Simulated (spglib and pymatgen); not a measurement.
Space group P6₃/mmc (No. 194); a = 4.168 Å, b = 4.168 Å, c = 7.666 Å, α = 90.00°, β = 90.00°, γ = 120.00°

```tsv
atom	site	symmetry	x	y	z
Gd	2a	-3m.	0.0000	0.0000	0.0000
P	2d	-6m2	0.6667	0.3333	0.2500
Pd	2c	-6m2	0.3333	0.6667	0.2500
```

Describe the stacking of atomic layers parallel to (110) and the surface mesh of an ideal cut.

Surface mesh 7.219 Å × 7.666 Å, angle 90.0°, area 55.34 Å². The stacking repeats (up to a lateral shift) every 2.084 Å. Layers (atoms within 0.1 Å grouped), per mesh:

| layer | height (Å) | atoms | gap to next (Å) |
|---|---|---|---|
| 1 | 0.00 | P2 Pd2 Gd2 | 2.08 |

The structure is the DFT-relaxed one (GGA, GGA+U or r2SCAN) of Materials Project entry mp-1077329. Analysis: spglib and pymatgen, 0.01 Å.
